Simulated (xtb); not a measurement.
Input file for xtb: GFN2-xTB on CH4O2Pb (SMILES C[O][Pb][OH]), a point of a torsion scan.

```
$ xtb mol.xyz --gfn 2 --opt vtight --chrg 0 --uhf 0 --input xcontrol
8

C     -1.28750075     0.15256731     0.40602022
O     -0.37234639     1.16829332     0.12530551
Pb     0.88350420     0.23086489    -1.45300074
O     -0.18116712    -0.26789970    -3.03009949
H     -2.11827865     0.20230929    -0.30874218
H     -1.65486190     0.25257190     1.43932010
H     -0.84009766    -0.86035901     0.32777610
H     -1.14833025    -0.44077678    -3.02046409
$constrain
  force constant=1.0
  dihedral: 1,2,3,4,60.0
$end
```

It printed:

```
[...]
           -------------------------------------------------
          |                Calculation Setup                |
           -------------------------------------------------



molecular fragmentation (1/2 indicates fragments):
11121122
# atoms in fragment 1/2:     5     3
 fragment masses (1/2) :      237.24       18.02
CMA distance (Bohr)    :   3.694
constraining FC (au)   :  1.0000

           -------------------------------------------------
          |                 G F N 2 - x T B                 |
           -------------------------------------------------

        Reference                      10.1021/acs.jctc.8b01176
      * Hamiltonian:
        H0-scaling (s, p, d)           1.850000    2.230000    2.230000
        zeta-weighting                 0.500000
      * Dispersion:
        s8                             2.700000
        a1                             0.520000
        a2                             5.000000
        s9                             5.000000
      * Repulsion:
        kExp                           1.500000    1.000000
        rExp                           1.000000
      * Coulomb:
        alpha                          2.000000
        third order                    shell-resolved
        anisotropic                    true
        a3                             3.000000
        a5                             4.000000
        cn-shift                       1.200000
        cn-exp                         4.000000
        max-rad                        5.000000


          ...................................................
          :                      SETUP                      :
          :.................................................:
          :  # basis functions                  20          :
          :  # atomic orbitals                  20          :
          :  # shells                           12          :
          :  # electrons                        24          :
          :  max. iterations                   250          :
          :  Hamiltonian                  GFN2-xTB          :
          :  restarted?                      false          :
          :  GBSA solvation                  false          :
          :  PC potential                    false          :
          :  electronic temp.          300.0000000     K    :
          :  accuracy                    1.0000000          :
          :  -> integral cutoff          0.2500000E+02      :
          :  -> integral neglect         0.1000000E-07      :
          :  -> SCF convergence          0.1000000E-05 Eh   :
          :  -> wf. convergence          0.1000000E-03 e    :
          :  Broyden damping             0.4000000          :
          :  net charge                          0          :
          :  unpaired electrons                  0          :
          ...................................................

 iter      E             dE          RMSdq      gap      omega  full diag
   1    -14.5870153 -0.145870E+02  0.698E+00    4.55       0.0  T
   2    -14.6470189 -0.600036E-01  0.407E+00    2.85       1.0  T
   3    -14.6481398 -0.112090E-02  0.231E+00    2.47       1.0  T
   4    -14.6482985 -0.158689E-03  0.321E-01    2.66       1.0  T
   5    -14.6483923 -0.938325E-04  0.927E-02    2.60       1.0  T
   6    -14.6483940 -0.160800E-05  0.204E-02    2.60       1.7  T
   7    -14.6483940 -0.538929E-07  0.138E-02    2.61       2.6  T
   8    -14.6483940 -0.360950E-07  0.221E-03    2.61      16.0  T
   9    -14.6483941 -0.706767E-08  0.979E-04    2.61      36.1  T
  10    -14.6483941 -0.505942E-10  0.345E-04    2.61     102.5  T

   *** convergence criteria satisfied after 10 iterations ***

         #    Occupation            Energy/Eh            Energy/eV
      -------------------------------------------------------------
         1        2.0000           -0.8575011             -23.3338
       ...           ...                  ...                  ...
         6        2.0000           -0.4948150             -13.4646
         7        2.0000           -0.4910511             -13.3622
         8        2.0000           -0.4777320             -12.9997
         9        2.0000           -0.4406940             -11.9919
        10        2.0000           -0.4334743             -11.7954
        11        2.0000           -0.3732708             -10.1572
        12        2.0000           -0.3628958              -9.8749 (HOMO)
        13                         -0.2671029              -7.2682 (LUMO)
        14                         -0.1602985              -4.3619
        15                         -0.0780937              -2.1250
        16                          0.1482859               4.0351
        17                          0.1600195               4.3544
       ...                                ...                  ...
        20                          0.2229623               6.0671
      -------------------------------------------------------------
        
[...]
                 ...                  ...
        20                          0.2492811               6.7833
      -------------------------------------------------------------
                  HL-Gap            0.1244618 Eh            3.3868 eV
             Fermi-level           -0.3135125 Eh           -8.5311 eV

 SCC (total)                   0 d,  0 h,  0 min,  0.002 sec
 SCC setup                      ...        0 min,  0.000 sec (  1.985%)
 Dispersion                     ...        0 min,  0.000 sec (  0.678%)
 classical contributions        ...        0 min,  0.000 sec (  0.303%)
 integral evaluation            ...        0 min,  0.000 sec ( 20.598%)
 iterations                     ...        0 min,  0.000 sec ( 17.863%)
 molecular gradient             ...        0 min,  0.001 sec ( 53.991%)
 printout                       ...        0 min,  0.000 sec (  4.240%)

         :::::::::::::::::::::::::::::::::::::::::::::::::::::
         ::                     SUMMARY                     ::
         :::::::::::::::::::::::::::::::::::::::::::::::::::::
         :: total energy             -14.605755908883 Eh    ::
         :: gradient norm              0.000072660140 Eh/a0 ::
         :: HOMO-LUMO gap              3.386777637583 eV    ::
         ::.................................................::
         :: SCC energy               -14.681819290888 Eh    ::
         :: -> isotropic ES            0.109562057704 Eh    ::
         :: -> anisotropic ES          0.002933809433 Eh    ::
         :: -> anisotropic XC          0.000915698720 Eh    ::
         :: -> dispersion             -0.003755340629 Eh    ::
         :: repulsion energy           0.076060681120 Eh    ::
         :: add. restraining           0.000002700885 Eh    ::
         :: total charge               0.000000000000 e     ::
         :::::::::::::::::::::::::::::::::::::::::::::::::::::

           -------------------------------------------------
          |                Property Printout                |
           -------------------------------------------------

    * Orbital Energies and Occupations

         #    Occupation            Energy/Eh            Energy/eV
      -------------------------------------------------------------
         1        2.0000           -0.8541728             -23.2432
         2        2.0000           -0.6479712             -17.6322
         3        2.0000           -0.6173967             -16.8002
         4        2.0000           -0.5787104             -15.7475
         5        2.0000           -0.5032572             -13.6943
         6        2.0000           -0.4985848             -13.5672
         7        2.0000           -0.4975663             -13.5395
         8        2.0000           -0.4741224             -12.9015
         9        2.0000           -0.4059689             -11.0470
        10        2.0000           -0.4044770             -11.0064
        11        2.0000           -0.3805163             -10.3544
        12        2.0000           -0.3757434             -10.2245 (HOMO)
        13                         -0.2512816              -6.8377 (LUMO)
        14                         -0.1357577              -3.6942
        15                         -0.0916651              -2.4943
        16                          0.1576181               4.2890
        17                          0.2061510               5.6097
        18                          0.2132454               5.8027
        19                          0.2214240               6.0253
        20                          0.2492811               6.7833
      -------------------------------------------------------------
                  HL-Gap            0.1244618 Eh            3.3868 eV
             Fermi-level           -0.3135125 Eh           -8.5311 eV

     #   Z          covCN         q      C6AA      α(0)
     1   6 C        3.628     0.075    19.733     6.399
     2   8 O        1.668    -0.532    23.596     6.558
     3  82 Pb       1.622     0.792   424.148    43.121
     4   8 O        1.606    -0.668    26.886     6.998
     5   1 H        0.923     0.017     2.784     2.609
     6   1 H        0.923     0.026     2.651     2.546
     7   1 H        0.923     0.019     2.756     2.596
     8   1 H        0.807     0.274     0.805     1.409

 Mol. C6AA /au·bohr⁶  :       1631.476836
 Mol. C8AA /au·bohr⁸  :     119048.820932
 Mol. α(0) /au        :         72.236250


Wiberg/Mayer (AO) data.
largest (>0.10) Wiberg bond orders for each atom

 ---------------------------------------------------------------------------
     #   Z sym  total        # sym  WBO       # sym  WBO       # sym  WBO
 ---------------------------------------------------------------------------
     1   6 C    3.966 --     2 O    1.016     5 H    0.975     7 H    0.970
                             6 H    0.968
     2   8 O    2.043 --     1 C    1.016     3 Pb   0.910
     3  82 Pb   1.926 --     4 O    0.929     2 O    0.910
     4   8 O    1.924 --     3 Pb   0.929     8 H    0.912
     5   1 H    1.000 --     1 C    0.975
     6   1 H    0.999 --     1 C    0.968
     7   1 H    1.000 --     1 C    0.970
     8   1 H    0.925 --     4 O    0.912
 ---------------------------------------------------------------------------

Topologies differ in total number of bonds
Writing topology from bond orders to xtbtopo.mol

molecular dipole:
                 x           y           z       tot (Debye)
 q only:        1.056       0.303       0.464
   full:        0.994       0.260       0.583       3.002
molecular quadrupole (traceless):
                xx          xy          yy          xz          yz          zz
 q only:        8.188       3.058       2.350      -3.521      -2.768     -10.539
  q+dip:        9.328       3.176       3.011      -2.080      -2.393     -12.339
   full:        9.261       2.909       3.249      -2.648      -2.675     -12.510

           -------------------------------------------------
          |                Geometry Summary                 |
           -------------------------------------------------

      molecular mass/u    :      255.2582168
   center of mass at/Å    :        0.7032700       0.4235521      -1.5766167
  moments of inertia/u·Å² :        0.7104451E+02   0.2331149E+03   0.3004257E+03
rotational constants/cm⁻¹ :        0.2372827E+00   0.7231470E-01   0.5611249E-01

 * 6 selected distances

     #   Z          #   Z                                           value/Å
     1   6 C        2   8 O                                       1.3807088
     2   8 O        3  82 Pb                                      2.0303584 (max)
     1   6 C        5   1 H                                       1.0988549
     1   6 C        6   1 H                                       1.0979997
     1   6 C        7   1 H                                       1.0984444
     4   8 O        8   1 H                                       0.9522984 (min)

 * 4 distinct bonds (by element types)

   Z      Z             #   av. dist./Å        max./Å        min./Å
   1 H    6 C           3     1.0984330     1.0988549     1.0979997
   1 H    8 O           1     0.9522984     0.9522984     0.9522984
   6 C    8 O           1     1.3807088     1.3807088     1.3807088
   8 O   82 Pb          1     2.0303584     2.0303584     2.0303584


optimized geometry written to: xtbopt.xyz


           -------------------------------------------------
          | TOTAL ENERGY              -14.605755908883 Eh   |
          | GRADIENT NORM               0.000072660140 Eh/α |
          | HOMO-LUMO GAP               3.386777637583 eV   |
           -------------------------------------------------

------------------------------------------------------------------------
------------------------------------------------------------------------
 total:
 SCF:
Note: The following floating-point exceptions are signalling: IEEE_UNDERFLOW_FLAG IEEE_DENORMAL
normal termination of xtb
 ANC optimizer:
```

The run did not converge; its last values are not results.

Warnings raised: the energy holds the restraint's term.

Cost: roughly 0.4 core-seconds.
